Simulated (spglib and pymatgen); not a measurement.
Film: Sr2MgH6, P-3m1 (No. 164), a = b = 5.4754 Å, c = 4.1885 Å, α = β = 90.00°, γ = 120.00°.

Substrate: GaN, P6₃mc (No. 186), a = b = 3.1889 Å, c = 5.1924 Å, α = β = 90.00°, γ = 120.00°; face (001).

How well do low-index faces of Sr2MgH6 match GaN (001)? Give a small common cell within about 3 % in length and 1 % in angle.

This is not unique; one that fits is lattice matching after Zur and McGill, cells up to 250 Å², about 3 % in length and 1 % in angle, strain as put on the film; geometry alone, chemistry at the interface ignored.

```json
[
 {"film face": "(001)", "film meshes": "1", "substrate meshes": "3", "area (Å²)": "26.4", "side 1 (Å)": "5.52", "side 2 (Å)": "5.52", "angle (°)": "60.0", "strain 1 (%)": "+0.9", "strain 2 (%)": "+0.9"},
 {"film face": "(100)", "film meshes": "3", "substrate meshes": "8", "area (Å²)": "70.5", "side 1 (Å)": "5.52", "side 2 (Å)": "12.76", "angle (°)": "90.0", "strain 1 (%)": "+0.9", "strain 2 (%)": "+1.5"},
 {"film face": "(110)", "film meshes": "4", "substrate meshes": "18", "area (Å²)": "158.5", "side 1 (Å)": "9.57", "side 2 (Å)": "16.57", "angle (°)": "90.0", "strain 1 (%)": "+0.9", "strain 2 (%)": "-1.1"},
 {"film face": "(012)", "film meshes": "3", "substrate meshes": "20", "area (Å²)": "176.1", "side 1 (Å)": "5.52", "side 2 (Å)": "31.89", "angle (°)": "90.0", "strain 1 (%)": "+0.9", "strain 2 (%)": "+2.5"}
]
```

GaN: Structure: Materials Project mp-804, relaxed with DFT.

The structure is the DFT-relaxed one (GGA, GGA+U or r2SCAN) of Materials Project entry mp-644225. Analysis: spglib and pymatgen, 0.01 Å.
